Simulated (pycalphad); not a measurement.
All values are pycalphad results on the COST 507 light-alloy database (1999) (1 atm), not direct measurements. The database dates from 1999; later assessments differ in places, in temperatures and in the compounds included. Phase fractions are per mole of atoms.

### Question
Give the equilibrium state of Al-78.4Ta (at.%) at 1325 K.

### Answer
```
T = 1325.00 K, P = 101325 Pa, N = 1 mol of atoms
G = -91035 J/mol, H = 11066 J/mol, S = 77.06 J/(mol K)  (SER reference)
chemical potentials (J/mol): Al -130145, Ta -80259
phase             fraction      x(Al)      x(Ta)
SIGMA               0.7821     0.2680     0.7320
BCC_A2              0.2179     0.0293     0.9707
```

Database names, with the compositions (at.%) that they take in these runs: SIGMA: Ta 73 Al 27. BCC_A2 is bcc.
